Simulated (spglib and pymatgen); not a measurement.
```cif
data_Co4Ge2Si2
_chemical_formula_sum 'Co4 Si2 Ge2'
_space_group_name_H-M_alt 'P21'
_space_group_IT_number 4
_space_group_name_Hall 'P 2yb'
_cell_length_a 4.53407
_cell_length_b 4.53579
_cell_length_c 4.53970
_cell_angle_alpha 90.000
_cell_angle_beta 90.718
_cell_angle_gamma 90.000
loop_
_atom_site_label
_atom_site_type_symbol
_atom_site_symmetry_multiplicity
_atom_site_Wyckoff_symbol
_atom_site_fract_x
_atom_site_fract_y
_atom_site_fract_z
_atom_site_occupancy
Co1 Co 2 a 0.35641 0.13821 0.39605 1
Co2 Co 2 a 0.86440 0.35934 0.11767 1
Si1 Si 2 a 0.15633 0.66001 0.41238 1
Ge1 Ge 2 a 0.33863 0.34244 0.90580 1
```

Decompose the zone-centre vibrations into irreducible representations and say which are IR or Raman active.

Point group 2, 8 atoms in the primitive cell, 24 modes. Γ = 12A + 12B. Acoustic: A + 2B. IR active: 11A + 10B. Raman active: 11A + 10B. Silent: none. (Labels as in phonopy's character tables, standard setting.)

Which tensor components does the point group allow?


| Item | Value |
|---|---|
| Point group | 2 |
| Centre of inversion | no |
| Chiral (Sohncke) group | yes |
| Spontaneous polarisation | allowed, components y |
| Dielectric tensor | 4 independent; non-zero ε11, ε22, ε33, ε13 |
| Piezoelectric tensor | 8 independent; non-zero d14, d16, d21, d22, d23, d25, d34, d36 |
| Elastic tensor | 13 independent; non-zero C11, C12, C13, C15, C22, C23, C25, C33, C35, C44, C46, C55, C66 |

(Cartesian frame: b along y, a along x; Voigt indices.)

Coordinates from mp-1226449 of the Materials Project (computed, not measured). (spglib and pymatgen; tolerance 0.01 Å.)
